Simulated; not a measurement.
SiC (zinc blende, 3C), cut as (110) film, 6 layers, monohydride, Si6C6H4: gap against strain

Calculation: PBE (plane waves to 420 eV, PAW).

Model cells with vacuum, atoms relaxed in the symmetry of the start, in-plane lattice strained and held; no spin polarisation, no spin-orbit coupling. All 7 runs at hand. Cells whose bonds changed on relaxing and cells without a resolved gap are not counted.

| strain ε (%) | Kohn-Sham gap (eV) | fit | residual |
|---|---|---|---|
| -4.0 | 1.542 | 1.546 | -0.004 |
| -1.0 | 1.954 | 1.942 | 0.012 |
| 0.0 | 2.026 | 2.024 | 0.002 |
| 1.0 | 2.074 | 2.080 | -0.006 |
| 2.0 | 2.101 | 2.111 | -0.010 |
| 4.0 | 2.103 | 2.097 | 0.006 |

Least squares on these 6 rows with a + b·ε + c·ε² gives a = 2.024, b = 0.06894, c = -0.01265; the standard error (residuals over rows less coefficients) is 0.0105 eV. It is the least of the forms tried; the others: a + b·ε, 0.1078 eV.

One run of the series is withheld: strain ε (%) -2.0. What does the fit predict for it, and what does the run give?

The fit gives 1.835 eV; the run gives 1.849 eV. The fit is low by 0.014 eV, within twice its standard error.
